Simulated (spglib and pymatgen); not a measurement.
## Nd₅Te₂Cl₃O₁₀ in C2/m

Space group C2/m (No. 12); a = 12.8155 Å, b = 5.7083 Å, c = 10.2441 Å, α = 90.00°, β = 90.35°, γ = 90.00°

```json
[
 {"atom": "Nd", "site": "4i", "symmetry": "m", "x": "0.1027", "y": "0.5000", "z": "0.2314"},
 {"atom": "Nd", "site": "4i", "symmetry": "m", "x": "0.2905", "y": "0.0000", "z": "0.1046"},
 {"atom": "Nd", "site": "2a", "symmetry": "2/m", "x": "0.0000", "y": "0.0000", "z": "0.0000"},
 {"atom": "Te", "site": "4i", "symmetry": "m", "x": "0.0837", "y": "0.0000", "z": "0.6722"},
 {"atom": "Cl", "site": "4i", "symmetry": "m", "x": "0.1631", "y": "0.0000", "z": "0.3513"},
 {"atom": "Cl", "site": "2d", "symmetry": "2/m", "x": "0.0000", "y": "0.5000", "z": "0.5000"},
 {"atom": "O", "site": "8j", "symmetry": "1", "x": "0.1460", "y": "0.2534", "z": "0.0579"},
 {"atom": "O", "site": "8j", "symmetry": "1", "x": "0.4494", "y": "0.2574", "z": "0.2041"},
 {"atom": "O", "site": "4i", "symmetry": "m", "x": "0.2242", "y": "0.0000", "z": "0.7182"}
]
```

Do the factor-group analysis of the Γ-point phonons.

Point group 2/m, 20 atoms in the primitive cell, 60 modes. Γ = 16Ag + 11Bg + 13Au + 20Bu. Acoustic: Au + 2Bu. IR active: 12Au + 18Bu. Raman active: 16Ag + 11Bg. Silent: none. (Labels as in phonopy's character tables, standard setting.)

Coordinates from mp-560170 of the Materials Project (computed, not measured). Analysis: spglib and pymatgen, 0.01 Å.
